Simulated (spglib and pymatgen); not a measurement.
```
CELL_PARAMETERS angstrom
     -3.62488     3.62488     3.62488
      3.62488    -3.62488     3.62488
      3.62488     3.62488    -3.62488
ATOMIC_POSITIONS crystal
  Na 0.00000 0.00000 0.00000
  Na 0.00000 0.00000 0.50000
  Na 0.00000 0.50000 0.00000
  Na 0.50000 0.50000 0.50000
  Na 0.50000 0.00000 0.00000
  C  0.50000 0.50000 0.00000
  C  0.00000 0.50000 0.50000
  C  0.50000 0.00000 0.50000
  N  0.67092 0.67092 0.00000
  N  0.32908 0.32908 0.00000
  N  0.00000 0.67092 0.67092
  N  0.00000 0.32908 0.32908
  N  0.67092 0.00000 0.67092
  N  0.32908 0.00000 0.32908
```

Task: Write the same structure as an XYZ file.

Result: 
```xyz
14
Lattice="-3.6249 3.6249 3.6249 3.6249 -3.6249 3.6249 3.6249 3.6249 -3.6249" Properties=species:S:1:pos:R:3 pbc="T T T"
Na     0.0000     0.0000     0.0000
Na     1.8124     1.8124    -1.8124
Na     1.8124    -1.8124     1.8124
Na     1.8124     1.8124     1.8124
Na    -1.8124     1.8124     1.8124
C      0.0000     0.0000     3.6249
C      3.6249     0.0000     0.0000
C      0.0000     3.6249     0.0000
N      0.0000     0.0000     4.8640
N      0.0000     0.0000     2.3858
N      4.8640     0.0000     0.0000
N      2.3858     0.0000     0.0000
N      0.0000     4.8640     0.0000
N      0.0000     2.3858     0.0000
```

The structure is the DFT-relaxed one (GGA, GGA+U or r2SCAN) of Materials Project entry mp-724972. Analysis: spglib and pymatgen, 0.01 Å.
